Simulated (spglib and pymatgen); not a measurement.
Space group P4/mmm (No. 123); a = b = 3.5200 Å, c = 9.2038 Å, α = β = γ = 90.00°

```csv
atom,site,symmetry,x,y,z
Tm,2h,4mm,0.5000,0.5000,0.2378
Tm,1b,4/mmm,0.0000,0.0000,0.5000
Mg,1a,4/mmm,0.0000,0.0000,0.0000
```

Q: How many optical modes are there at Γ, of which symmetry, and which show in IR and Raman spectra?

A: Point group 4/mmm, 4 atoms in the primitive cell, 12 modes. Γ = A1g + Eg + 3A2u + 3Eu. Acoustic: A2u + Eu. IR active: 2A2u + 2Eu. Raman active: A1g + Eg. Silent: none. (Labels as in phonopy's character tables, standard setting.)

The structure is the DFT-relaxed one (GGA, GGA+U or r2SCAN) of Materials Project entry mp-1216590. Analysis: spglib and pymatgen, 0.01 Å.
